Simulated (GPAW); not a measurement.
# Li/Al(111): work function by functional and basis

Wanted: work functions and dipole of Li/Al(111), with the cost of each level.

Program: GPAW 26.7.0. Level of theory: GPAW, PAW setups; slab in vacuum, relaxation, in the first sound run; inputs show where later runs differ. Results are calculated unless marked as measured.

### 1. The starting structure

The cell holds 5 atoms: 4 Al and 1 Li. Cell: a = 2.864 Å, b = 2.864 Å, c = 25.040 Å, α = 90.0°, β = 90.0°, γ = 60.0°. Vacuum lies along c.

### 2. Relaxing the atoms

The atoms are relaxed first, since the surface dipole, and with it the work function, follows the positions of the outer layers. The lowest 2 atoms are held at bulk positions and keep their forces.

Input file run.py:

```python
import json
import numpy as np
from ase import Atoms
from ase.constraints import FixAtoms
from ase.optimize import BFGS
from gpaw import GPAW, PW

slab = Atoms(
    ['Al', 'Al', 'Al', 'Al', 'Li'],
    positions=[
        [0.00000, 0.00000, 8.00000],
        [1.43189, 0.82670, 10.33827],
        [2.86378, 1.65341, 12.67654],
        [0.00000, 0.00000, 15.01481],
        [1.43189, 0.82670, 17.04011]],
    cell=[[2.86378, 0.0, 0.0], [1.43189, 2.48011, 0.0], [0.0, 0.0, 25.04011]],
    pbc=[True, True, False])

slab.calc = GPAW(mode=PW(400), xc='PBE', kpts={'size': (13, 13, 1), 'gamma': True},
                 occupations={'name': 'fermi-dirac', 'width': 0.1}, nbands='300%',
                 convergence={'density': 1e-05}, maxiter=200,
                 poissonsolver={'dipolelayer': 'xy'},
                 symmetry={'tolerance': 1e-3, 'extra_ids': [1, 1, 0, 0, 0]}, txt='slab.txt')
result = {}
slab.set_constraint(FixAtoms([0, 1]))
path = []
opt = BFGS(slab, maxstep=0.2)
opt.attach(lambda: path.append((slab.get_potential_energy(), slab.positions.tolist(), slab.get_forces().tolist())))
result['relaxed'] = bool(opt.run(fmax=0.03, steps=40))
result['path'] = path
energy = slab.get_potential_energy()
fermi = slab.calc.get_fermi_level()
v = slab.calc.get_electrostatic_potential().mean((0, 1)) - fermi
n = slab.calc.get_pseudo_density().mean((0, 1))
L = slab.cell[2, 2]
z = np.arange(len(v)) * L / len(v)
low, high = slab.positions[:, 2].min(), slab.positions[:, 2].max()
below, above = np.interp([low - 5.8, high + 5.8], z, v)
slopes = [np.interp(x, z, np.gradient(v, z)) for x in (low - 5.8, high + 5.8)]
eps = np.array([[slab.calc.get_eigenvalues(k, s) for k in range(len(slab.calc.get_ibz_k_points()))]
                for s in range(slab.calc.get_number_of_spins())]) - fermi
top, bottom = eps[eps < 0].max(), eps[eps > 0].min()
dipole = slab.get_dipole_moment()[2]
print(f'energy {energy:.4f} eV, Fermi level {fermi:.4f} eV, dipole {dipole:.5f} e A')
print(f'potential 5.8 A off the faces, from the Fermi level: lower {below:.4f} eV, upper {above:.4f} eV')
print(f'slope of the potential there: lower {slopes[0]:.5f}, upper {slopes[1]:.5f} eV/A')
print(f'nearest levels on the mesh: {top:.4f} and {bottom:.4f} eV')
print('magnetic moment', round(slab.get_magnetic_moment(), 3))
result.update(energy=energy, fermi=fermi, dipole=dipole, below=below, above=above, slopes=slopes, edges=[top, bottom],
              z=z.tolist(), v=v.tolist(), n=n.tolist(), positions=slab.positions.tolist(),
              forces=slab.get_forces(apply_constraint=False).tolist(), moments=slab.get_magnetic_moments().tolist())
json.dump(result, open('result.json', 'w'))
```

On the command line:

```sh
$ OMP_NUM_THREADS=1 OPENBLAS_NUM_THREADS=1 python run.py
```

The log of the run:

```text
Step          Energy          fmax
BFGS:    0      -16.247428        0.546823
BFGS:    1      -16.255424        0.503124
BFGS:    2      -16.298768        0.209757
BFGS:    3      -16.300962        0.208441
BFGS:    4      -16.302615        0.177973
BFGS:    5      -16.304590        0.136666
BFGS:    6      -16.305940        0.091491
BFGS:    7      -16.306428        0.044803
BFGS:    8      -16.306535        0.033686
BFGS:    9      -16.306598        0.037413
BFGS:   10      -16.306800        0.047955
BFGS:   11      -16.307206        0.057902
BFGS:   12      -16.307977        0.060347
BFGS:   13      -16.308899        0.043102
BFGS:   14      -16.309342        0.020808
energy -16.2693 eV, Fermi level 0.7391 eV, dipole 0.01450 e A
potential 5.8 A off the faces, from the Fermi level: lower 4.0704 eV, upper 3.7011 eV
slope of the potential there: lower -0.00012, upper 0.00040 eV/A
nearest levels on the mesh: -0.0180 and 0.0051 eV
magnetic moment 0.0
```

It took 5.5 min on 1 thread of Arm Neoverse V2, shared host; peak memory 0.2 GiB.

The steps of the relaxation:

```tsv
step	energy less that of the first step (eV)	largest force (eV/Å)
1	0.0000	0.5468
2	-0.0080	0.5031
3	-0.0520	0.2098
4	-0.0545	0.2084
5	-0.0565	0.1780
6	-0.0588	0.1367
7	-0.0603	0.0915
8	-0.0607	0.0448
9	-0.0607	0.0337
10	-0.0607	0.0374
11	-0.0609	0.0480
12	-0.0613	0.0579
13	-0.0623	0.0603
14	-0.0637	0.0431
15	-0.0646	0.0208
```

The atoms that moved most (Å):

```tsv
atom	dx	dy	dz	length
Li5	0.000	0.000	0.223	0.223
Al3	0.000	0.000	-0.021	0.021
Al4	0.000	0.000	-0.013	0.013
```

Final coordinates:

```xyz
5
Lattice="2.8638 0.0000 0.0000 1.4319 2.4801 0.0000 0.0000 0.0000 25.0401" Properties=species:S:1:pos:R:3
Al    0.0000    0.0000    8.0000
Al    1.4319    0.8267   10.3383
Al    2.8638    1.6534   12.6554
Al    0.0000    0.0000   15.0017
Li    1.4319    0.8267   17.2632
```

Numbers from this step:

```
dipole along the normal                    : 0.01450 e·Å
levels nearest the Fermi level on the mesh : -0.01795, 0.005096 eV from the Fermi level
upper work function                        : 3.701 eV
lower work function                        : 4.070 eV
```

The electrostatic potential energy of an electron (without an applied field's), less the Fermi level, planar mean oscillates, so the rows of the table below give means over windows of 2.4 Å about each position, cut where the curve ends. Its maxima inside the range that stand out by 2 % of the span (Å: eV): 9.2: -0.511, 11.5: -0.594, 13.9: -0.477, 16.3: 0.704. Its minima: 8.0: -15.8, 10.3: -16.0, 12.6: -15.9, 15.0: -15.9, 17.3: -4.26.

Table of electrostatic potential energy of an electron (without an applied field's), less the Fermi level, planar mean by z; means over each step:

```tsv
z (Å)	electrostatic potential energy of an electron (without an applied field's), less the Fermi level, planar mean (eV)
1.20	4.06
3.60	4.07
6.00	2.92
8.40	-6.97
10.80	-7.09
13.20	-7.03
15.60	-6.22
18.00	-0.356
20.40	3.60
22.80	3.70
```

The pseudo valence density, planar mean oscillates, so the rows of the table below give means over windows of 0.5 Å about each position, cut where the curve ends. Its maxima inside the range that stand out by 2 % of the span (Å: e/Å³): 7.51: 0.188, 8.56: 0.198, 9.81: 0.201, 10.85: 0.201, 12.10: 0.201, 13.15: 0.200, 14.40: 0.196, 15.44: 0.194, 17.74: 0.0504. Its minima: 7.93: 0.148, 9.18: 0.176, 10.43: 0.146, 11.48: 0.181, 12.73: 0.144, 13.77: 0.176, 15.02: 0.141, 17.32: 0.0411.

The pseudo valence density, planar mean by z; means over each step:

```tsv
z (Å)	pseudo valence density, planar mean (e/Å³)
3.0	8.5e-6
3.5	2.7e-5
4.0	9.8e-5
4.5	3.3e-4
5.0	0.00114
5.5	0.00408
6.0	0.0134
6.5	0.0437
7.0	0.107
7.5	0.174
8.0	0.160
8.5	0.189
9.0	0.180
9.5	0.188
10.0	0.181
10.5	0.164
11.0	0.194
11.5	0.183
12.0	0.194
12.5	0.164
13.0	0.181
13.5	0.186
14.0	0.180
14.5	0.188
15.0	0.157
15.5	0.184
16.0	0.147
16.5	0.100
17.0	0.0634
17.5	0.0468
18.0	0.0406
18.5	0.0245
19.0	0.0127
19.5	0.00570
20.0	0.00234
20.5	8.6e-4
21.0	3.3e-4
21.5	1.2e-4
22.0	4.1e-5
22.5	1.5e-5
```

The relaxation lowered the energy of the cell by 0.0646 eV (energies extrapolated to zero smearing; the optimiser's log prints free energies). The largest force left on a free atom is 0.021 eV/Å.

### 3. Plane waves, PBE

The work function is the vacuum plateau of the electrostatic potential less the Fermi level; a dipole layer lets the two faces have plateaus of their own.

This step: GPAW, PAW setups; slab in vacuum (GPAW 26.7.0).

run.py: that of step 2 with these lines changed.

```diff
@@ -3,4 +3,2 @@
 from ase import Atoms
-from ase.constraints import FixAtoms
-from ase.optimize import BFGS
 from gpaw import GPAW, PW
@@ -12,5 +10,5 @@
         [1.43189, 0.82670, 10.33827],
-        [2.86378, 1.65341, 12.67654],
-        [0.00000, 0.00000, 15.01481],
-        [1.43189, 0.82670, 17.04011]],
+        [2.86378, 1.65341, 12.65544],
+        [0.00000, 0.00000, 15.00169],
+        [1.43189, 0.82670, 17.26318]],
     cell=[[2.86378, 0.0, 0.0], [1.43189, 2.48011, 0.0], [0.0, 0.0, 25.04011]],
@@ -22,10 +20,4 @@
                  poissonsolver={'dipolelayer': 'xy'},
-                 symmetry={'tolerance': 1e-3, 'extra_ids': [1, 1, 0, 0, 0]}, txt='slab.txt')
+                 symmetry={'tolerance': 1e-3}, txt='slab.txt')
 result = {}
-slab.set_constraint(FixAtoms([0, 1]))
-path = []
-opt = BFGS(slab, maxstep=0.2)
-opt.attach(lambda: path.append((slab.get_potential_energy(), slab.positions.tolist(), slab.get_forces().tolist())))
-result['relaxed'] = bool(opt.run(fmax=0.03, steps=40))
-result['path'] = path
 energy = slab.get_potential_energy()
```

The log of the run:

```text
energy -16.2693 eV, Fermi level 0.7391 eV, dipole 0.01449 e A
potential 5.8 A off the faces, from the Fermi level: lower 4.0705 eV, upper 3.7011 eV
slope of the potential there: lower -0.00012, upper 0.00040 eV/A
nearest levels on the mesh: -0.0179 and 0.0051 eV
magnetic moment 0.0
```

It took 34 s on 1 thread; peak memory 0.19 GiB.

This step gave:

```
dipole along the normal                    : 0.01449 e·Å
levels nearest the Fermi level on the mesh : -0.01794, 0.005091 eV from the Fermi level
```

The electrostatic potential energy of an electron (without an applied field's), less the Fermi level, planar mean oscillates, so the rows of the table below give means over windows of 2.4 Å about each position, cut where the curve ends. Its maxima inside the range that stand out by 2 % of the span (Å: eV): 9.2: -0.511, 11.5: -0.594, 13.9: -0.477, 16.3: 0.704. Its minima: 8.0: -15.8, 10.3: -16.0, 12.6: -15.9, 15.0: -15.9, 17.3: -4.27.

Table of electrostatic potential energy of an electron (without an applied field's), less the Fermi level, planar mean by z; means over each step:

```tsv
z (Å)	electrostatic potential energy of an electron (without an applied field's), less the Fermi level, planar mean (eV)
1.20	4.06
3.60	4.07
6.00	2.92
8.40	-6.97
10.80	-7.09
13.20	-7.03
15.60	-6.22
18.00	-0.356
20.40	3.60
22.80	3.70
```

The pseudo valence density, planar mean oscillates, so the rows of the table below give means over windows of 1 Å about each position, cut where the curve ends. Its maxima inside the range that stand out by 2 % of the span (Å: e/Å³): 7.5: 0.188, 8.6: 0.198, 9.8: 0.201, 10.9: 0.201, 12.1: 0.201, 13.1: 0.200, 14.4: 0.196, 15.4: 0.194, 17.7: 0.0504. Its minima: 7.9: 0.148, 9.2: 0.176, 10.4: 0.146, 11.5: 0.181, 12.7: 0.144, 13.8: 0.176, 15.0: 0.141, 17.3: 0.0411.

Pseudo valence density, planar mean against z; means over each step:

```tsv
z (Å)	pseudo valence density, planar mean (e/Å³)
3	9.9e-6
4	1.2e-4
5	0.00139
6	0.0161
7	0.109
8	0.171
9	0.184
10	0.177
11	0.187
12	0.187
13	0.176
14	0.183
15	0.170
16	0.147
17	0.0657
18	0.0394
19	0.0133
20	0.00256
21	3.7e-4
22	4.6e-5
23	5.6e-6
```

Force by atom:

```tsv
atom	x (eV/Å)	y (eV/Å)	z (eV/Å)	size
Al1	0.0000	0.0000	-0.0533	0.0533
Al2	0.0000	0.0000	0.0625	0.0625
Al3	0.0000	0.0000	-0.0056	0.0056
Al4	0.0000	0.0000	-0.0209	0.0209
Li5	0.0000	0.0000	0.0170	0.0170
```

The potential is flat to 4.0e-4 eV/Å where it is read, so the vacuum is wide enough.

### 4. Self-consistent run: xc = "vdW-DF2"

The same geometry under vdW-DF2, to see how far the functional moves the levels against the vacuum (the van der Waals functionals take revPBE setups).

run.py: that of step 3 with these lines changed.

```diff
@@ -16,3 +16,3 @@
 
-slab.calc = GPAW(mode=PW(400), xc='PBE', kpts={'size': (13, 13, 1), 'gamma': True},
+slab.calc = GPAW(mode=PW(400), xc='vdW-DF2', kpts={'size': (13, 13, 1), 'gamma': True},
                  occupations={'name': 'fermi-dirac', 'width': 0.1}, nbands='300%',
```

The log of the run:

```text
energy -105.1978 eV, Fermi level 0.6554 eV, dipole 0.01609 e A
potential 5.8 A off the faces, from the Fermi level: lower 4.2362 eV, upper 3.8257 eV
slope of the potential there: lower -0.00097, upper 0.00161 eV/A
nearest levels on the mesh: -0.0138 and 0.0057 eV
magnetic moment 0.0
```

Wall time 64 s (1 thread); peak memory 0.32 GiB.

This step gave:

```
dipole along the normal                    : 0.01609 e·Å
levels nearest the Fermi level on the mesh : -0.01377, 0.005662 eV from the Fermi level
upper work function                        : 3.826 eV
lower work function                        : 4.236 eV
```

The electrostatic potential energy of an electron (without an applied field's), less the Fermi level, planar mean oscillates, so the rows of the table below give means over windows of 2.4 Å about each position, cut where the curve ends. Its maxima inside the range that stand out by 2 % of the span (Å: eV): 9.2: -0.568, 11.5: -0.635, 13.9: -0.525, 16.3: 0.713. Its minima: 8.0: -15.7, 10.3: -15.9, 12.6: -15.9, 15.0: -15.8, 17.3: -4.13.

The electrostatic potential energy of an electron (without an applied field's), less the Fermi level, planar mean by z; means over each step:

```tsv
z (Å)	electrostatic potential energy of an electron (without an applied field's), less the Fermi level, planar mean (eV)
1.20	4.22
3.60	4.23
6.00	2.99
8.40	-6.93
10.80	-7.08
13.20	-7.02
15.60	-6.17
18.00	-0.265
20.40	3.69
22.80	3.82
```

The pseudo valence density, planar mean oscillates, so the rows of the table below give means over windows of 1 Å about each position, cut where the curve ends. Its maxima inside the range that stand out by 2 % of the span (Å: e/Å³): 7.5: 0.191, 8.6: 0.197, 9.8: 0.202, 10.9: 0.202, 12.1: 0.201, 13.1: 0.201, 14.4: 0.196, 15.4: 0.196, 17.7: 0.0519. Its minima: 7.9: 0.150, 9.2: 0.174, 10.4: 0.148, 11.5: 0.179, 12.7: 0.146, 13.8: 0.174, 15.0: 0.142, 17.3: 0.0433.

The pseudo valence density, planar mean by z; means over each step:

```tsv
z (Å)	pseudo valence density, planar mean (e/Å³)
2	4.5e-6
3	2.2e-5
4	1.9e-4
5	0.00173
6	0.0161
7	0.108
8	0.173
9	0.182
10	0.178
11	0.186
12	0.187
13	0.177
14	0.182
15	0.172
16	0.146
17	0.0661
18	0.0399
19	0.0126
20	0.00269
21	4.8e-4
22	7.5e-5
23	1.3e-5
```

Force by atom:

```tsv
atom	x (eV/Å)	y (eV/Å)	z (eV/Å)	size
Al1	0.000	0.000	-0.173	0.173
Al2	0.000	0.000	0.089	0.089
Al3	0.000	0.000	-0.011	0.011
Al4	0.000	0.000	0.109	0.109
Li5	0.000	0.000	-0.014	0.014
```

The upper face's work function is 3.826 eV, against 3.701 eV in the first plane-wave PBE run at this geometry.

### 5. Self-consistent run: xc = "LDA"

The same geometry under LDA, to see how far the functional moves the levels against the vacuum.

run.py: that of step 4 with these lines changed.

```diff
@@ -16,3 +16,3 @@
 
-slab.calc = GPAW(mode=PW(400), xc='vdW-DF2', kpts={'size': (13, 13, 1), 'gamma': True},
+slab.calc = GPAW(mode=PW(400), xc='LDA', kpts={'size': (13, 13, 1), 'gamma': True},
                  occupations={'name': 'fermi-dirac', 'width': 0.1}, nbands='300%',
```

The log of the run:

```text
energy -18.0669 eV, Fermi level 0.5869 eV, dipole 0.01736 e A
potential 5.8 A off the faces, from the Fermi level: lower 4.2380 eV, upper 3.7953 eV
slope of the potential there: lower -0.00010, upper 0.00039 eV/A
nearest levels on the mesh: -0.0129 and 0.0154 eV
magnetic moment 0.0
```

Wall time 33 s (1 thread); peak memory 0.19 GiB.

This step gave:

```
dipole along the normal                    : 0.01736 e·Å
levels nearest the Fermi level on the mesh : -0.01288, 0.01543 eV from the Fermi level
upper work function                        : 3.795 eV
lower work function                        : 4.238 eV
```

The electrostatic potential energy of an electron (without an applied field's), less the Fermi level, planar mean oscillates, so the rows of the table below give means over windows of 2.4 Å about each position, cut where the curve ends. Its maxima inside the range that stand out by 2 % of the span (Å: eV): 9.2: -0.346, 11.5: -0.427, 13.9: -0.312, 16.3: 0.848. Its minima: 8.0: -15.6, 10.3: -15.7, 12.6: -15.7, 15.0: -15.7, 17.3: -4.16.

Electrostatic potential energy of an electron (without an applied field's), less the Fermi level, planar mean against z; means over each step:

```tsv
z (Å)	electrostatic potential energy of an electron (without an applied field's), less the Fermi level, planar mean (eV)
1.20	4.22
3.60	4.23
6.00	3.07
8.40	-6.78
10.80	-6.88
13.20	-6.83
15.60	-6.04
18.00	-0.262
20.40	3.69
22.80	3.79
```

The upper face's work function is 3.795 eV, against 3.701 eV in the first plane-wave PBE run at this geometry.

### 6. OptPBE vdW: xc = "optPBE-vdW"

The same geometry under optPBE-vdW, to see how far the functional moves the levels against the vacuum (the van der Waals functionals take revPBE setups).

run.py: that of step 5 with these lines changed.

```diff
@@ -16,3 +16,3 @@
 
-slab.calc = GPAW(mode=PW(400), xc='LDA', kpts={'size': (13, 13, 1), 'gamma': True},
+slab.calc = GPAW(mode=PW(400), xc='optPBE-vdW', kpts={'size': (13, 13, 1), 'gamma': True},
                  occupations={'name': 'fermi-dirac', 'width': 0.1}, nbands='300%',
```

The log of the run:

```text
energy -37.6137 eV, Fermi level 0.6990 eV, dipole 0.01561 e A
potential 5.8 A off the faces, from the Fermi level: lower 4.1968 eV, upper 3.7986 eV
slope of the potential there: lower -0.00021, upper 0.00067 eV/A
nearest levels on the mesh: -0.0174 and 0.0001 eV
magnetic moment 0.0
```

Wall time 48 s (1 thread); peak memory 0.32 GiB.

This step gave:

```yaml
dipole_along_the_normal: 0.01561 e·Å
levels_nearest_the_fermi_level_on_the_mesh: -0.01742, 9.11e-5 eV from the Fermi level
upper_work_function: 3.799 eV
lower_work_function: 4.197 eV
```

The electrostatic potential energy of an electron (without an applied field's), less the Fermi level, planar mean oscillates, so the rows of the table below give means over windows of 2.4 Å about each position, cut where the curve ends. Its maxima inside the range that stand out by 2 % of the span (Å: eV): 9.2: -0.575, 11.5: -0.648, 13.9: -0.536, 16.3: 0.673. Its minima: 8.0: -15.8, 10.3: -16.0, 12.6: -15.9, 15.0: -15.9, 17.3: -4.27.

Electrostatic potential energy of an electron (without an applied field's), less the Fermi level, planar mean against z; means over each step:

z (Å), electrostatic potential energy of an electron (without an applied field's), less the Fermi level, planar mean (eV) and a bar from the least value:
```
     1.20        4.2 ##############################
     3.60        4.2 ##############################
     6.00        3.0 ###########################
     8.40       -7.0 
    10.80       -7.1 
    13.20       -7.1 
    15.60       -6.2 ##
    18.00       -0.3 ##################
    20.40        3.7 #############################
    22.80        3.8 #############################
```

The upper face's work function is 3.799 eV, against 3.701 eV in the first plane-wave PBE run at this geometry.

### 7. Self-consistent run: xc = "RPBE"

The same geometry under RPBE, to see how far the functional moves the levels against the vacuum.

run.py: that of step 6 with these lines changed.

```diff
@@ -16,3 +16,3 @@
 
-slab.calc = GPAW(mode=PW(400), xc='optPBE-vdW', kpts={'size': (13, 13, 1), 'gamma': True},
+slab.calc = GPAW(mode=PW(400), xc='RPBE', kpts={'size': (13, 13, 1), 'gamma': True},
                  occupations={'name': 'fermi-dirac', 'width': 0.1}, nbands='300%',
```

The log of the run:

```text
energy -15.1797 eV, Fermi level 0.8163 eV, dipole 0.01357 e A
potential 5.8 A off the faces, from the Fermi level: lower 3.9963 eV, upper 3.6503 eV
slope of the potential there: lower -0.00013, upper 0.00043 eV/A
nearest levels on the mesh: -0.0015 and 0.1100 eV
magnetic moment 0.0
```

The job ended after 34 s (1 thread; peak memory 0.19 GiB).

Numbers from this step:

| Item | Value |
| --- | --- |
| dipole along the normal | 0.01357 e·Å |
| levels nearest the Fermi level on the mesh | -0.001540, 0.1100 eV from the Fermi level |
| upper work function | 3.650 eV |
| lower work function | 3.996 eV |

The electrostatic potential energy of an electron (without an applied field's), less the Fermi level, planar mean by z:

```tsv
z (Å)	electrostatic potential energy of an electron (without an applied field's), less the Fermi level, planar mean (eV)
0.0	3.82
0.5	4.00
1.0	4.00
1.5	4.00
2.0	4.00
2.5	4.00
3.0	4.00
3.5	4.00
4.0	3.99
4.5	3.99
5.0	3.96
5.5	3.89
6.0	3.63
6.5	2.73
7.0	-0.133
7.5	-7.76
8.0	-15.9
8.5	-7.89
9.0	-1.10
9.5	-2.34
10.0	-11.4
10.5	-14.8
11.0	-4.82
11.5	-0.699
12.0	-4.88
12.5	-14.9
13.0	-11.3
13.5	-2.28
14.0	-1.02
14.5	-7.82
15.0	-15.9
15.5	-7.76
16.0	-0.495
16.5	0.293
17.0	-3.09
17.5	-3.61
18.0	-0.181
18.5	1.94
19.0	2.96
19.5	3.38
20.0	3.55
20.5	3.61
21.0	3.64
21.5	3.65
22.0	3.65
22.5	3.65
23.0	3.65
23.5	3.65
24.0	3.65
24.5	3.65
```

The upper face's work function is 3.650 eV, against 3.701 eV in the first plane-wave PBE run at this geometry.

(Continued in part 2 of 2.)

[Logs are printed without paths, hosts, clocks, repeated set-up lines and the standing remarks that a program may print on its own settings, such as how far it seeks lower states.]

[Hosts, paths, dates, database ids (printed as entryN), source tags and the programs' standing remarks are cut or masked in the printed files.]
